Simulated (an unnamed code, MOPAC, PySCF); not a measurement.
Noncovalent pair: FH2Sb (SMILES [F][SbH2]) (first 4 atoms) with FH2Sb (SMILES [F][SbH2]); geometry from B3LYP-D3(BJ)/def2-TZVP, rigid monomers moved along the line of their centres of mass till F1···Sb6 is 2.63 Å.
(charge 0, multiplicity 1):
| atom | x (Å) | y (Å) | z (Å) |
|---|---|---|---|
| F | 1.0039 | -0.0292 | 0.9128 |
| Sb | -0.7070 | -0.0093 | -0.0477 |
| H | -1.1484 | -1.5950 | 0.4409 |
| H | 0.0398 | -0.6568 | -1.4681 |
| F | -1.0748 | 0.1405 | 2.5527 |
| Sb | 0.6015 | -0.2241 | 3.5050 |
| H | 0.7215 | -1.8414 | 2.9410 |
| H | -0.2657 | -0.7759 | 4.8971 |

Counterpoise-corrected where a basis set is named; no monomer relaxation. Rows marked so take none.

Correlated levels freeze the cores. Filled d and f shells under p-block atoms count as core. CBS(a, b) extrapolates the correlation energy as X⁻³ and adds the Hartree–Fock energy of set b. Rows in 3-21G, LANL2DZ, STO-3G carry no dispersion term and start afresh at each structure; the Pople sets are all-electron and without relativity. LANL2DZ brings its own core potentials from Na on. The state reached by AM1, PM3, PM6, PM7 isn't checked; PM7 holds dispersion and hydrogen-bond terms.

Codes used: unnamed code (Gaussian orbitals); MOPAC for AM1, PM3, PM6, PM7 (differences of heats of formation); PySCF for 3-21G rows, LANL2DZ rows, STO-3G rows, the dispersion terms. Each number belongs to the level named beside it. In def2 rows elements past Kr take small-core potentials, without spin–orbit coupling.

Other levels give for the interaction energy: PBE/def2-TZVPPD -11.9; B3LYP/def2-TZVPPD -8.3; B3LYP-D3(BJ)/def2-TZVPPD -26.1; wB97M-V/def2-TZVPPD -31.1; MP2/CBS(def2-SVPD, def2-TZVPPD) + ΔCCSD(T)/def2-SVPD -20.3 kJ/mol.

Common cheap choices:

```json
[
 {"level": "AM1", "interaction energy (kJ/mol)": "31.2"},
 {"level": "PM3", "interaction energy (kJ/mol)": "-15.8"},
 {"level": "PM6", "interaction energy (kJ/mol)": "-11.2"},
 {"level": "PM7", "interaction energy (kJ/mol)": "16.4"},
 {"level": "HF/STO-3G (no counterpoise)", "interaction energy (kJ/mol)": "-12.3"},
 {"level": "HF/3-21G (no counterpoise)", "interaction energy (kJ/mol)": "-66.4"},
 {"level": "B3LYP/3-21G (no counterpoise)", "interaction energy (kJ/mol)": "-77.0"},
 {"level": "B3LYP/LANL2DZ (no counterpoise)", "interaction energy (kJ/mol)": "-36.2"}
]
```

The unnamed code is a first-principles code.
